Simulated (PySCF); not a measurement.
Gas-phase reaction: 2 c-Si₃H₆ + 3 H₂ = 6 SiH₃

Computed with PySCF (xtb for GFN2) and rigid-rotor harmonic-oscillator thermochemistry at 1 bar. † marks an energy on the PBE0/def2-TZVP geometry and frequencies; other levels use their own. 6-31G* has spherical d functions here. Open shells (unrestricted): SiH₃ (multiplicity 2); the rest are closed-shell singlets. GFN2 has no spin-polarisation term. c-Si₃H₆: computed as isolated molecules; such fragments, hydroxides, amides, oligomers or adducts are transient or little studied in the gas. The harmonic model lacks anharmonicity and excited electronic states, which grow with temperature; levels with a mode under 35 cm⁻¹ are left out.

ΔH° and ΔS° at 298 K: BLYP/def2-TZVP† 566 kJ, 296 J/K; GFN2-xTB 255 kJ, 282 J/K; HF/6-31G* 277 kJ, 315 J/K; PBE/def2-SVP 635 kJ, 292 J/K; PBE0/def2-QZVP† 626 kJ, 296 J/K; PBE0/def2-SVP† 611 kJ, 296 J/K.

Task: With the heat capacities included, give log10 K (1 bar) at 500, 600, 1600, 1800, 2500 K from BLYP/def2-TZVP†, GFN2-xTB, HF/6-31G*, PBE/def2-SVP, PBE0/def2-QZVP†, PBE0/def2-SVP†.

Result: 
```json
[
 {"T (K)": "500", "BLYP/def2-TZVP†": "-44.0", "GFN2-xTB": "-12.3", "HF/6-31G*": "-12.8", "PBE/def2-SVP": "-51.4", "PBE0/def2-QZVP†": "-50.3", "PBE0/def2-SVP†": "-48.8"},
 {"T (K)": "600", "BLYP/def2-TZVP†": "-34.5", "GFN2-xTB": "-8.0", "HF/6-31G*": "-8.3", "PBE/def2-SVP": "-40.6", "PBE0/def2-QZVP†": "-39.7", "PBE0/def2-SVP†": "-38.4"},
 {"T (K)": "1600", "BLYP/def2-TZVP†": "-5.5", "GFN2-xTB": "4.1", "HF/6-31G*": "5.0", "PBE/def2-SVP": "-7.9", "PBE0/def2-QZVP†": "-7.4", "PBE0/def2-SVP†": "-6.9"},
 {"T (K)": "1800", "BLYP/def2-TZVP†": "-3.6", "GFN2-xTB": "4.8", "HF/6-31G*": "5.8", "PBE/def2-SVP": "-5.8", "PBE0/def2-QZVP†": "-5.3", "PBE0/def2-SVP†": "-4.9"},
 {"T (K)": "2500", "BLYP/def2-TZVP†": "0.4", "GFN2-xTB": "6.2", "HF/6-31G*": "7.5", "PBE/def2-SVP": "-1.2", "PBE0/def2-QZVP†": "-0.8", "PBE0/def2-SVP†": "-0.5"}
]
```
